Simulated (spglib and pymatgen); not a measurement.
```cif
data_O18S4Zn6
_chemical_formula_sum 'Zn6 S4 O18'
_space_group_name_H-M_alt 'P21/m'
_space_group_IT_number 11
_space_group_name_Hall '-P 2yb'
_cell_length_a 7.38890
_cell_length_b 6.65013
_cell_length_c 7.92430
_cell_angle_alpha 90.000
_cell_angle_beta 117.759
_cell_angle_gamma 90.000
loop_
_atom_site_label
_atom_site_type_symbol
_atom_site_symmetry_multiplicity
_atom_site_Wyckoff_symbol
_atom_site_fract_x
_atom_site_fract_y
_atom_site_fract_z
_atom_site_occupancy
Zn1 Zn 2 a 0.00000 0.00000 0.00000 1
Zn2 Zn 2 e 0.11810 0.25000 0.74310 1
Zn3 Zn 2 e 0.38890 0.25000 0.22320 1
S1 S 2 e 0.84190 0.25000 0.28580 1
S2 S 2 e 0.45060 0.75000 0.29980 1
O1 O 2 e 0.12300 0.25000 0.99230 1
O2 O 4 f 0.93110 0.07080 0.24180 1
O3 O 4 f 0.32120 0.57020 0.21380 1
O4 O 2 e 0.61880 0.25000 0.16630 1
O5 O 2 e 0.11360 0.75000 0.51370 1
O6 O 2 e 0.47080 0.25000 0.49470 1
O7 O 2 e 0.37940 0.25000 0.74550 1
```

List the strongest reflections for Cu Kα radiation (λ = 1.54184 Å).

Simulated powder pattern, Cu Kα, λ = 1.54184 Å (kinematic, ideal powder, no thermal factors, no anomalous dispersion; the 30 strongest lines at most, above 1 %, up to 2θ = 90°):

```json
[
 {"2θ (°)": "12.62", "d (Å)": "7.012", "I/Imax (%)": "52", "hkl": "(001)"},
 {"2θ (°)": "13.54", "d (Å)": "6.537", "I/Imax (%)": "58", "hkl": "(100)+(-1 0 1)"},
 {"2θ (°)": "19.04", "d (Å)": "4.662", "I/Imax (%)": "53", "hkl": "(-1 1 1)+(110)"},
 {"2θ (°)": "22.50", "d (Å)": "3.952", "I/Imax (%)": "40", "hkl": "(101)"},
 {"2θ (°)": "22.51", "d (Å)": "3.950", "I/Imax (%)": "53", "hkl": "(-1 0 2)"},
 {"2θ (°)": "24.09", "d (Å)": "3.694", "I/Imax (%)": "89", "hkl": "(-2 0 1)"},
 {"2θ (°)": "25.40", "d (Å)": "3.506", "I/Imax (%)": "77", "hkl": "(002)"},
 {"2θ (°)": "26.81", "d (Å)": "3.325", "I/Imax (%)": "81", "hkl": "(020)"},
 {"2θ (°)": "27.28", "d (Å)": "3.269", "I/Imax (%)": "37", "hkl": "(200)"},
 {"2θ (°)": "29.74", "d (Å)": "3.004", "I/Imax (%)": "33", "hkl": "(021)"},
 {"2θ (°)": "30.15", "d (Å)": "2.964", "I/Imax (%)": "97", "hkl": "(-1 2 1)+(120)"},
 {"2θ (°)": "34.20", "d (Å)": "2.622", "I/Imax (%)": "26", "hkl": "(-1 0 3)"},
 {"2θ (°)": "35.28", "d (Å)": "2.544", "I/Imax (%)": "78", "hkl": "(201)+(-1 2 2)"},
 {"2θ (°)": "35.30", "d (Å)": "2.543", "I/Imax (%)": "77", "hkl": "(-2 0 3)"},
 {"2θ (°)": "36.35", "d (Å)": "2.471", "I/Imax (%)": "100", "hkl": "(-2 2 1)"},
 {"2θ (°)": "36.84", "d (Å)": "2.440", "I/Imax (%)": "17", "hkl": "(112)"},
 {"2θ (°)": "37.27", "d (Å)": "2.413", "I/Imax (%)": "81", "hkl": "(022)"},
 {"2θ (°)": "39.55", "d (Å)": "2.279", "I/Imax (%)": "15", "hkl": "(-3 1 2)"},
 {"2θ (°)": "43.09", "d (Å)": "2.099", "I/Imax (%)": "37", "hkl": "(-1 3 1)+(130)"},
 {"2θ (°)": "49.33", "d (Å)": "1.847", "I/Imax (%)": "26", "hkl": "(-4 0 2)"},
 {"2θ (°)": "50.04", "d (Å)": "1.823", "I/Imax (%)": "22", "hkl": "(320)"},
 {"2θ (°)": "50.06", "d (Å)": "1.822", "I/Imax (%)": "16", "hkl": "(-3 2 3)"},
 {"2θ (°)": "52.18", "d (Å)": "1.753", "I/Imax (%)": "38", "hkl": "(004)"},
 {"2θ (°)": "54.17", "d (Å)": "1.693", "I/Imax (%)": "15", "hkl": "(132)"},
 {"2θ (°)": "55.25", "d (Å)": "1.663", "I/Imax (%)": "34", "hkl": "(040)"},
 {"2θ (°)": "56.96", "d (Å)": "1.617", "I/Imax (%)": "17", "hkl": "(-3 2 4)"},
 {"2θ (°)": "63.41", "d (Å)": "1.467", "I/Imax (%)": "26", "hkl": "(420)"},
 {"2θ (°)": "63.43", "d (Å)": "1.466", "I/Imax (%)": "17", "hkl": "(-4 2 4)"},
 {"2θ (°)": "65.24", "d (Å)": "1.430", "I/Imax (%)": "15", "hkl": "(223)"},
 {"2θ (°)": "65.26", "d (Å)": "1.430", "I/Imax (%)": "15", "hkl": "(-2 2 5)"}
]
```

Structure: Materials Project mp-30986, relaxed with DFT. Worked out with spglib and pymatgen to 0.01 Å.
